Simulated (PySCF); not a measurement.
Gas-phase reaction: 2 H2S = S2 + 4 H

Computed with PySCF (xtb for GFN2) and rigid-rotor harmonic-oscillator thermochemistry at 1 bar. The comparison is the NASA 1993 polynomial table, which mixes measured and estimated data. † marks an energy on the PBE0/def2-TZVP geometry and frequencies; other levels use their own. Open shells (unrestricted): S2 (multiplicity 3), H (multiplicity 2); the rest are closed-shell singlets. GFN2 has no spin-polarisation term. B3LYP is the form with VWN-RPA correlation. The table's entry may be an old estimate for S2 (not checked at source).

GFN2-xTB gives ΔH°(298 K) = 1158.4 kJ.

What does B3LYP/def2-TZVP† give, and where does the table lie?

B3LYP/def2-TZVP†: 1023.2 kJ. Table: 1041.4 kJ.
